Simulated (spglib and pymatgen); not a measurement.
Simulated powder pattern, Co Kα, λ = 1.79026 Å (kinematic, ideal powder, no thermal factors, no anomalous dispersion; the 14 strongest lines at most, above 1 %, up to 2θ = 90°):

```json
[
 {"2θ (°)": "16.47", "I/Imax (%)": "5.3"},
 {"2θ (°)": "19.12", "I/Imax (%)": "3.2"},
 {"2θ (°)": "30.09", "I/Imax (%)": "3.8"},
 {"2θ (°)": "33.28", "I/Imax (%)": "12"},
 {"2θ (°)": "34.49", "I/Imax (%)": "100"},
 {"2θ (°)": "45.48", "I/Imax (%)": "38"},
 {"2θ (°)": "53.44", "I/Imax (%)": "31"},
 {"2θ (°)": "60.26", "I/Imax (%)": "21"},
 {"2θ (°)": "64.43", "I/Imax (%)": "11"},
 {"2θ (°)": "65.18", "I/Imax (%)": "16"},
 {"2θ (°)": "69.89", "I/Imax (%)": "4.5"},
 {"2θ (°)": "72.74", "I/Imax (%)": "9.2"},
 {"2θ (°)": "84.74", "I/Imax (%)": "8.3"},
 {"2θ (°)": "89.12", "I/Imax (%)": "15"}
]
```

### Question
Which structure gives this pattern?
(A) CrI3, P3₁12 (No. 151), a = b = 6.9685 Å, c = 20.7559 Å, α = β = 90.00°, γ = 120.00°
(B) CrF4, P4₂/mnm (No. 136), a = b = 8.0564 Å, c = 3.7861 Å, α = β = γ = 90.00°
(C) Cr2Te3, P-31c (No. 163), a = b = 6.8959 Å, c = 12.5022 Å, α = β = 90.00°, γ = 120.00°
(D) CrGe, P2₁3 (No. 198), a = b = c = 4.7675 Å, α = β = γ = 90.00°

### Answer
C, Cr2Te3, P-31c (No. 163), a = b = 6.8959 Å, c = 12.5022 Å, α = β = 90.00°, γ = 120.00°

Other candidates: CrGe, DFT-relaxed, Materials Project mp-20861; CrI3, DFT-relaxed, Materials Project mp-1213805; CrF4, DFT-relaxed, Materials Project mp-20488.

Coordinates from mp-2750 of the Materials Project (computed, not measured). Worked out with spglib and pymatgen to 0.01 Å.
